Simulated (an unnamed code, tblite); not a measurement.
Bond stretch in CH₅N, SMILES CN, singlet. The N2–H7 bond (N2 also carries C, H; H7 carries nothing else) is pulled apart rigidly from the PBE0/def2-TZVP optimised geometry.

- GFN2-xTB, 300 K electronic temperature (tblite)
- UMP2 = unnamed code with MP2 on UHF/cc-pVTZ, frozen core
- CASSCF(2,2)/cc-pVTZ (unnamed code)
- RMP2 = MP2 on RHF/cc-pVTZ, frozen core in the unnamed code
- MRCISD+Q = FIC MRCISD+Q on CASSCF(2,2)/cc-pVTZ, frozen core (unnamed code)

Energies are in mEh, each relative to the lowest point of its own curve near equilibrium.

```json
[
 {"R / Å": "0.76", "GFN2-xTB": "97.9", "UMP2": "93.2", "CASSCF(2,2)": "95.1", "RMP2": "93.2", "MRCISD+Q": "93.1"},
 {"R / Å": "0.80", "GFN2-xTB": "61.5", "UMP2": "59.4", "CASSCF(2,2)": "61.0", "RMP2": "59.4", "MRCISD+Q": "59.3"},
 {"R / Å": "0.86", "GFN2-xTB": "26.8", "UMP2": "26.1", "CASSCF(2,2)": "27.4", "RMP2": "26.1", "MRCISD+Q": "26.2"},
 {"R / Å": "0.92", "GFN2-xTB": "8.5", "UMP2": "8.2", "CASSCF(2,2)": "9.0", "RMP2": "8.2", "MRCISD+Q": "8.2"},
 {"R / Å": "0.96", "GFN2-xTB": "2.6", "UMP2": "2.3", "CASSCF(2,2)": "2.8", "RMP2": "2.3", "MRCISD+Q": "2.4"},
 {"R / Å": "0.99", "GFN2-xTB": "…", "UMP2": "0.4", "CASSCF(2,2)": "…", "RMP2": "0.4", "MRCISD+Q": "0.4"},
 {"R / Å": "1.01", "GFN2-xTB": "0.0", "UMP2": "0.0", "CASSCF(2,2)": "0.0", "RMP2": "0.0", "MRCISD+Q": "0.0"},
 {"R / Å": "1.03", "GFN2-xTB": "0.1", "UMP2": "0.3", "CASSCF(2,2)": "0.1", "RMP2": "0.3", "MRCISD+Q": "0.3"},
 {"R / Å": "1.06", "GFN2-xTB": "1.3", "UMP2": "1.9", "CASSCF(2,2)": "1.3", "RMP2": "1.9", "MRCISD+Q": "1.8"},
 {"R / Å": "1.13", "GFN2-xTB": "7.4", "UMP2": "9.3", "CASSCF(2,2)": "7.8", "RMP2": "9.3", "MRCISD+Q": "9.0"},
 {"R / Å": "1.18", "GFN2-xTB": "13.7", "UMP2": "17.0", "CASSCF(2,2)": "14.6", "RMP2": "17.0", "MRCISD+Q": "16.4"},
 {"R / Å": "1.24", "GFN2-xTB": "22.4", "UMP2": "27.8", "CASSCF(2,2)": "24.3", "RMP2": "27.8", "MRCISD+Q": "26.8"},
 {"R / Å": "1.37", "GFN2-xTB": "43.4", "UMP2": "54.3", "CASSCF(2,2)": "47.5", "RMP2": "54.3", "MRCISD+Q": "52.0"},
 {"R / Å": "1.50", "GFN2-xTB": "64.9", "UMP2": "93.5", "CASSCF(2,2)": "70.3", "RMP2": "81.5", "MRCISD+Q": "77.0"},
 {"R / Å": "1.65", "GFN2-xTB": "88.5", "UMP2": "…", "CASSCF(2,2)": "93.2", "RMP2": "110.9", "MRCISD+Q": "102.6"},
 {"R / Å": "1.82", "GFN2-xTB": "112.4", "UMP2": "155.8", "CASSCF(2,2)": "113.1", "RMP2": "139.9", "MRCISD+Q": "125.5"},
 {"R / Å": "1.99", "GFN2-xTB": "132.7", "UMP2": "164.9", "CASSCF(2,2)": "126.9", "RMP2": "164.1", "MRCISD+Q": "141.7"},
 {"R / Å": "2.23", "GFN2-xTB": "155.2", "UMP2": "169.8", "CASSCF(2,2)": "137.9", "RMP2": "190.4", "MRCISD+Q": "155.4"},
 {"R / Å": "2.46", "GFN2-xTB": "170.9", "UMP2": "171.5", "CASSCF(2,2)": "…", "RMP2": "…", "MRCISD+Q": "161.9"},
 {"R / Å": "2.71", "GFN2-xTB": "182.7", "UMP2": "172.2", "CASSCF(2,2)": "145.1", "RMP2": "220.5", "MRCISD+Q": "165.2"},
 {"R / Å": "3.04", "GFN2-xTB": "192.1", "UMP2": "172.6", "CASSCF(2,2)": "146.3", "RMP2": "…", "MRCISD+Q": "167.0"},
 {"R / Å": "3.52", "GFN2-xTB": "197.7", "UMP2": "172.8", "CASSCF(2,2)": "146.8", "RMP2": "224.4", "MRCISD+Q": "167.9"}
]
```

Task: Some entries are withheld; supply them.

Result: 
- 0.99, GFN2-xTB: 0.5
- 0.99, CASSCF(2,2): 0.6
- 1.65, UMP2: 134.7
- 2.46, CASSCF(2,2): 142.7
- 2.46, RMP2: 208.2
- 3.04, RMP2: 227.9

The unrestricted determinant behind UMP2 is spin-contaminated at 1.50 to 3.52 Å (<S²> up to 1.0, against 0.00 for a pure singlet). The restricted form behind RMP2 keeps the bonding electrons paired and can't separate into open-shell fragments. The T1 diagnostic of CCSD on the restricted reference of RMP2 exceeds 0.045 at 2.46 to 3.52 Å.
